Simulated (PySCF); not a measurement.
PySCF job for CH₂ClFOSi, SMILES O=C[Si@H](F)Cl, TDA-PBE/def2-SVPD. Geometry: B3LYP-D3(BJ)/def2-SVP. The structure was generated by enumeration; whether it is a known compound was not checked. The values are those of a single conformer.

```python
import numpy as np
from pyscf import gto, scf, dft, tdscf

mol = gto.M(
    atom='''
    O     2.46356097   -0.68855455   -0.05311172
    C     1.55447223   -0.05549732   -0.53717494
    Si   -0.26352131   -0.47582142   -0.08378721
    F    -1.14442892   -0.52584647   -1.44486630
    Cl   -0.96639278    1.07029196    1.08430217
    H     1.75677292    0.80703879   -1.23263326
    H    -0.37425842   -1.76646370    0.62425739
    ''',
    basis='def2-SVPD',
    charge=0,
    spin=0,
    max_memory=1600,
    verbose=4,
)
mf = dft.RKS(mol, xc='pbe').density_fit(auxbasis='def2-universal-jkfit')
mf.grids.level = 3
mf.conv_tol = 1e-9
mf.max_cycle = 100
mf.kernel()
mf.grids = dft.Grids(mol).set(level=1).build(with_non0tab=True)  # coarser grid for the response kernel
td = tdscf.TDA(mf)
td.singlet = True
td.nstates = 10
td.conv_tol = 1e-4
td.positive_eig_threshold = 1e-6
td.kernel(x0=td.get_init_guess(mf, 15))
td.analyze()
tt = tdscf.TDA(mf)
tt.singlet = False
tt.nstates = 4
tt.conv_tol = 1e-4
tt.positive_eig_threshold = 1e-6
tt.kernel(x0=tt.get_init_guess(mf, 9))
tt.analyze(verbose=3)
```

Program output:

```
PySCF version 2.14.0

[INPUT] verbose = 4
[INPUT] num. atoms = 7
[INPUT] num. electrons = 56
[INPUT] charge = 0
[INPUT] spin (= nelec alpha-beta = 2S) = 0
[INPUT] symmetry False subgroup None
[INPUT] Mole.unit = angstrom
[INPUT] Symbol           X                Y                Z      unit          X                Y                Z       unit  Magmom
[INPUT]  1 O      2.463560970000  -0.688554550000  -0.053111720000 AA    4.655455524468  -1.301179521323  -0.100366604805 Bohr   0.0
[INPUT]  2 C      1.554472230000  -0.055497320000  -0.537174940000 AA    2.937526782942  -0.104874735447  -1.015113517580 Bohr   0.0
[INPUT]  3 Si    -0.263521310000  -0.475821420000  -0.083787210000 AA   -0.497983103887  -0.899172168002  -0.158334879641 Bohr   0.0
[INPUT]  4 F     -1.144428920000  -0.525846470000  -1.444866300000 AA   -2.162657227832  -0.993705811869  -2.730401593614 Bohr   0.0
[INPUT]  5 Cl    -0.966392780000   1.070291960000   1.084302170000 AA   -1.826217682957   2.022558677724   2.049034137572 Bohr   0.0
[INPUT]  6 H      1.756772920000   0.807038790000  -1.232633260000 AA    3.319819681852   1.525082285000  -2.329339273430 Bohr   0.0
[INPUT]  7 H     -0.374258420000  -1.766463700000   0.624257390000 AA   -0.707245913612  -3.338132601986   1.179675498336 Bohr   0.0

nuclear repulsion = 273.844033881971
number of shells = 55
number of NR pGTOs = 203
number of NR cGTOs = 133
basis = def2-SVPD
ecp = {}


[settings echo left out]
init E= -963.584837897756
  HOMO = -0.288247617140808  LUMO = -0.157045893544928  gap/eV = 3.57018
cycle= 1 E= -963.067540707436  delta_E= 0.517  |g|= 0.872  |ddm|= 3.34
  HOMO = -0.105774591486644  LUMO = -0.0598994696070863  gap/eV = 1.24833
cycle= 2 E= -961.81311732061  delta_E= 1.25  |g|= 2.54  |ddm|= 3.12
  HOMO = -0.238191907572454  LUMO = -0.128748740638551  gap/eV = 2.97810
cycle= 3 E= -963.200264287667  delta_E= -1.39  |g|=  0.3  |ddm|= 2.62
  HOMO = -0.226026115894864  LUMO = -0.128289442375614  gap/eV = 2.65955
cycle= 4 E= -963.212858008925  delta_E= -0.0126  |g|= 0.195  |ddm|= 0.408
  HOMO = -0.233549659408376  LUMO = -0.133679416539047  gap/eV = 2.71761
cycle= 5 E= -963.219422182709  delta_E= -0.00656  |g|= 0.0463  |ddm|= 0.168
  HOMO = -0.231475535742029  LUMO = -0.131414531845242  gap/eV = 2.72280
cycle= 6 E= -963.219884301693  delta_E= -0.000462  |g|= 0.0116  |ddm|= 0.0618
  HOMO = -0.231337338834854  LUMO = -0.1311221219568  gap/eV = 2.72699
cycle= 7 E= -963.219919908219  delta_E= -3.56e-05  |g|= 0.00332  |ddm|= 0.017
  HOMO = -0.231733163523764  LUMO = -0.131484875676978  gap/eV = 2.72789
cycle= 8 E= -963.219922844607  delta_E= -2.94e-06  |g|= 0.000797  |ddm|= 0.00452
  HOMO = -0.2316933299098  LUMO = -0.131413870106678  gap/eV = 2.72874
cycle= 9 E= -963.219922978049  delta_E= -1.33e-07  |g|= 0.000244  |ddm|= 0.000957
  HOMO = -0.231728757617203  LUMO = -0.131448151990913  gap/eV = 2.72877
cycle= 10 E= -963.219922992606  delta_E= -1.46e-08  |g|= 7.35e-05  |ddm|= 0.000475
  HOMO = -0.231721821770388  LUMO = -0.131440884947695  gap/eV = 2.72878
cycle= 11 E= -963.219922994337  delta_E= -1.73e-09  |g|= 1.3e-05  |ddm|= 0.000147
  HOMO = -0.231721364093296  LUMO = -0.131440641062428  gap/eV = 2.72878
cycle= 12 E= -963.219922994389  delta_E= -5.14e-11  |g|= 3.08e-06  |ddm|= 2.08e-05
  HOMO = -0.231721960589003  LUMO = -0.131441065383145  gap/eV = 2.72878
Extra cycle  E= -963.219922994386  delta_E= 2.73e-12  |g|= 6.54e-06  |ddm|= 1.02e-05
converged SCF energy = -963.219922994386
tot grids = 33336
Overwritten attributes  positive_eig_threshold  of <class 'pyscf.tdscf.rks.TDA'>


******** <class 'pyscf.tdscf.rks.TDA'> for <class 'pyscf.df.df_jk.DFRKS'> ********
nstates = 10 singlet
deg_eia_thresh = 1.000e-03
wfnsym = None
conv_tol = 0.0001
eigh lindep = 1e-12
eigh level_shift = 0
eigh max_cycle = 100


Excitation energies (eV)
[3.06210571 5.04113015 5.30021247 5.41238704 5.82288265 6.18785991
 6.37293201 6.72877323 6.96547178 7.2516555 ]

** Singlet excitation energies and oscillator strengths **
Excited State   1:      3.06211 eV    404.90 nm  f=0.0032
      28 -> 29       -0.70582
Excited State   2:      5.04113 eV    245.95 nm  f=0.0008
      27 -> 29        0.70255
Excited State   3:      5.30021 eV    233.92 nm  f=0.0175
      26 -> 29       -0.66103
      28 -> 30       -0.20989
Excited State   4:      5.41239 eV    229.07 nm  f=0.0067
      26 -> 29        0.19546
      28 -> 30       -0.67089
Excited State   5:      5.82288 eV    212.93 nm  f=0.0115
      28 -> 31        0.69360
Excited State   6:      6.18786 eV    200.37 nm  f=0.0156
      25 -> 29        0.67365
      28 -> 32        0.15366
Excited State   7:      6.37293 eV    194.55 nm  f=0.0644
      25 -> 29        0.12505
      28 -> 32       -0.64934
      28 -> 33       -0.22070
Excited State   8:      6.72877 eV    184.26 nm  f=0.0590
      28 -> 32        0.18403
      28 -> 33       -0.65650
      28 -> 34        0.10197
Excited State   9:      6.96547 eV    178.00 nm  f=0.0041
      24 -> 29        0.69268
Excited State  10:      7.25166 eV    170.97 nm  f=0.0440
      28 -> 34       -0.67713
      28 -> 35        0.13896

** Transition electric dipole moments (AU) **
state          X           Y           Z        Dip. S.      Osc.
  1         0.0921     -0.1243     -0.1385      0.0431      0.0032
  2         0.0596      0.0537     -0.0109      0.0066      0.0008
  3        -0.3138      0.1564      0.1072      0.1344      0.0175
  4         0.1961     -0.0781     -0.0765      0.0504      0.0067
  5         0.2134      0.0495     -0.1804      0.0805      0.0115
  6         0.2154     -0.1721     -0.1641      0.1029      0.0156
  7         0.4623      0.2496     -0.3695      0.4125      0.0644
  8        -0.3312     -0.3695      0.3344      0.3581      0.0590
  9         0.0173      0.1311      0.0825      0.0243      0.0041
 10        -0.4145     -0.0620      0.2682      0.2476      0.0440

** Transition velocity dipole moments (imaginary part, AU) **
state          X           Y           Z        Dip. S.      Osc.
  1         0.0037      0.0176      0.0215      0.0008      0.0047
  2         0.0044      0.0156     -0.0010      0.0003      0.0009
  3        -0.0186      0.0022     -0.0060      0.0004      0.0013
  4         0.0238      0.0252     -0.0257      0.0019      0.0063
  5         0.0350      0.0097     -0.0215      0.0018      0.0055
  6         0.0131     -0.0121     -0.0224      0.0008      0.0024
  7         0.0784      0.0274     -0.0533      0.0097      0.0277
  8        -0.0548     -0.0608      0.0457      0.0088      0.0237
  9        -0.0017      0.0115     -0.0087      0.0002      0.0006
 10        -0.0964     -0.0321      0.0641      0.0144      0.0361

** Transition magnetic dipole moments (imaginary part, AU) **
state          X           Y           Z
  1        -0.7128      0.5152     -0.3880
  2         0.3337     -0.1171      0.0538
  3        -0.1686      0.0351     -0.1852
  4        -0.0133     -0.0562     -0.2221
  5         0.4913     -0.2446      0.1809
  6        -0.1123     -0.2085      0.1489
  7        -0.1240      0.2136      0.2018
  8         0.3808     -0.1268      0.2345
  9        -0.3713      0.2582     -0.1448
 10        -0.1380      0.2556      0.2747


******** <class 'pyscf.tdscf.rks.TDA'> for <class 'pyscf.df.df_jk.DFRKS'> ********
nstates = 4 triplet
deg_eia_thresh = 1.000e-03
wfnsym = None
conv_tol = 0.0001
eigh lindep = 1e-12
eigh level_shift = 0
eigh max_cycle = 100


Excitation energies (eV)
[2.31716917 4.92160366 5.04195357 5.17244351]

** Triplet excitation energies and oscillator strengths **
Excited State   1:      2.31717 eV    535.07 nm  f=0.0000
Excited State   2:      4.92160 eV    251.92 nm  f=0.0000
Excited State   3:      5.04195 eV    245.91 nm  f=0.0000
Excited State   4:      5.17244 eV    239.70 nm  f=0.0000
```

Self-consistency was reached.

Cost: very roughly 70 core-seconds.
